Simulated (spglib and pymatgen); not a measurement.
## LaCN2F in Cmcm

Space group Cmcm (No. 63); a = 3.8980 Å, b = 8.7761 Å, c = 7.8663 Å, α = 90.00°, β = 90.00°, γ = 90.00°

| atom | site | symmetry | x | y | z |
|---|---|---|---|---|---|
| La | 4c | m2m | 0.0000 | 0.2222 | 0.2500 |
| C | 4b | 2/m.. | 0.0000 | 0.5000 | 0.0000 |
| N | 8f | m.. | 0.0000 | 0.6321 | 0.0526 |
| F | 4c | m2m | 0.0000 | 0.0812 | 0.7500 |

**Question.** List all atoms of the conventional cell.

**Answer.** 20 atoms, in fractional coordinates:

```tsv
atom	x	y	z
La	0.0000	0.2222	0.2500
La	0.0000	0.7778	0.7500
La	0.5000	0.2778	0.7500
La	0.5000	0.7222	0.2500
C	0.0000	0.5000	0.0000
C	0.0000	0.5000	0.5000
C	0.5000	0.0000	0.0000
C	0.5000	0.0000	0.5000
N	0.0000	0.3679	0.5526
N	0.0000	0.3679	0.9474
N	0.0000	0.6321	0.0526
N	0.0000	0.6321	0.4474
N	0.5000	0.1321	0.0526
N	0.5000	0.1321	0.4474
N	0.5000	0.8679	0.5526
N	0.5000	0.8679	0.9474
F	0.0000	0.0812	0.7500
F	0.0000	0.9188	0.2500
F	0.5000	0.4188	0.2500
F	0.5000	0.5812	0.7500
```

Structure: Materials Project mp-556405, relaxed with DFT. (spglib and pymatgen; tolerance 0.01 Å.)
